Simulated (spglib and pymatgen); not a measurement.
# Li2TcO3 in C2/c

Space group C2/c (No. 15); a = 5.1284 Å, b = 8.4324 Å, c = 9.9288 Å, α = γ = 90.00°, β = 99.83°

| atom | site | symmetry | x | y | z |
|---|---|---|---|---|---|
| Li | 8f | 1 | 0.2691 | 0.0807 | 0.5038 |
| Li | 4e | 2 | 0.0000 | 0.5835 | 0.2500 |
| Li | 4c | -1 | 0.2500 | 0.2500 | 0.0000 |
| Tc | 4e | 2 | 0.0000 | 0.2332 | 0.2500 |
| Tc | 4e | 2 | 0.0000 | 0.0681 | 0.7500 |
| O | 8f | 1 | 0.1252 | 0.0832 | 0.1199 |
| O | 8f | 1 | 0.1351 | 0.4109 | 0.1363 |
| O | 8f | 1 | 0.3635 | 0.2552 | 0.3633 |

Task: List all atoms of the conventional cell.

Result: 48 atoms, in fractional coordinates:

```csv
atom,x,y,z
Li,0.2309,0.4193,0.4962
Li,0.2309,0.5807,0.9962
Li,0.2691,0.0807,0.5038
Li,0.2691,0.9193,0.0038
Li,0.7309,0.0807,0.9962
Li,0.7309,0.9193,0.4962
Li,0.7691,0.4193,0.0038
Li,0.7691,0.5807,0.5038
Li,0.0000,0.4165,0.7500
Li,0.0000,0.5835,0.2500
Li,0.5000,0.0835,0.2500
Li,0.5000,0.9165,0.7500
Li,0.2500,0.2500,0.0000
Li,0.2500,0.7500,0.5000
Li,0.7500,0.2500,0.5000
Li,0.7500,0.7500,0.0000
Tc,0.0000,0.2332,0.2500
Tc,0.0000,0.7668,0.7500
Tc,0.5000,0.2668,0.7500
Tc,0.5000,0.7332,0.2500
Tc,0.0000,0.0681,0.7500
Tc,0.0000,0.9319,0.2500
Tc,0.5000,0.4319,0.2500
Tc,0.5000,0.5681,0.7500
O,0.1252,0.0832,0.1199
O,0.1252,0.9168,0.6199
O,0.3748,0.4168,0.8801
O,0.3748,0.5832,0.3801
O,0.6252,0.4168,0.6199
O,0.6252,0.5832,0.1199
O,0.8748,0.0832,0.3801
O,0.8748,0.9168,0.8801
O,0.1351,0.4109,0.1363
O,0.1351,0.5891,0.6363
O,0.3649,0.0891,0.8637
O,0.3649,0.9109,0.3637
O,0.6351,0.0891,0.6363
O,0.6351,0.9109,0.1363
O,0.8649,0.4109,0.3637
O,0.8649,0.5891,0.8637
O,0.1365,0.2448,0.6367
O,0.1365,0.7552,0.1367
O,0.3635,0.2552,0.3633
O,0.3635,0.7448,0.8633
O,0.6365,0.2552,0.1367
O,0.6365,0.7448,0.6367
O,0.8635,0.2448,0.8633
O,0.8635,0.7552,0.3633
```

Coordinates from mp-1210877 of the Materials Project (computed, not measured). Worked out with spglib and pymatgen to 0.01 Å.
